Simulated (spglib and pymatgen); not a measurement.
Space group Pbam (No. 55); a = 7.210 Å, b = 8.450 Å, c = 5.673 Å, α = β = γ = 90.00°

| atom | site | symmetry | x | y | z |
|---|---|---|---|---|---|
| Ho | 4g | ..m | 0.1371 | 0.1709 | 0.0000 |
| Mn | 4f | ..2 | 0.0000 | 0.5000 | 0.2537 |
| Mn | 4h | ..m | 0.4123 | 0.3489 | 0.5000 |
| O | 4e | ..2 | 0.0000 | 0.0000 | 0.2705 |
| O | 4g | ..m | 0.1640 | 0.4431 | 0.0000 |
| O | 4h | ..m | 0.1530 | 0.4326 | 0.5000 |
| O | 8i | 1 | 0.3933 | 0.2064 | 0.2426 |

### Question
Expand the sites to the full conventional cell.

### Answer
32 atoms, in fractional coordinates:

```
atom       x       y       z
----  ------  ------  ------
Ho    0.1371  0.1709  0.0000
Ho    0.3629  0.6709  0.0000
Ho    0.6371  0.3291  0.0000
Ho    0.8629  0.8291  0.0000
Mn    0.0000  0.5000  0.2537
Mn    0.0000  0.5000  0.7463
Mn    0.5000  0.0000  0.2537
Mn    0.5000  0.0000  0.7463
Mn    0.0877  0.8489  0.5000
Mn    0.4123  0.3489  0.5000
Mn    0.5877  0.6511  0.5000
Mn    0.9123  0.1511  0.5000
O     0.0000  0.0000  0.2705
O     0.0000  0.0000  0.7295
O     0.5000  0.5000  0.2705
O     0.5000  0.5000  0.7295
O     0.1640  0.4431  0.0000
O     0.3360  0.9431  0.0000
O     0.6640  0.0569  0.0000
O     0.8360  0.5569  0.0000
O     0.1530  0.4326  0.5000
O     0.3470  0.9326  0.5000
O     0.6530  0.0674  0.5000
O     0.8470  0.5674  0.5000
O     0.1067  0.7064  0.2426
O     0.1067  0.7064  0.7574
O     0.3933  0.2064  0.2426
O     0.3933  0.2064  0.7574
O     0.6067  0.7936  0.2426
O     0.6067  0.7936  0.7574
O     0.8933  0.2936  0.2426
O     0.8933  0.2936  0.7574
```

The structure is the DFT-relaxed one (GGA, GGA+U or r2SCAN) of Materials Project entry mp-510225. By spglib and pymatgen, symprec 0.01 Å.
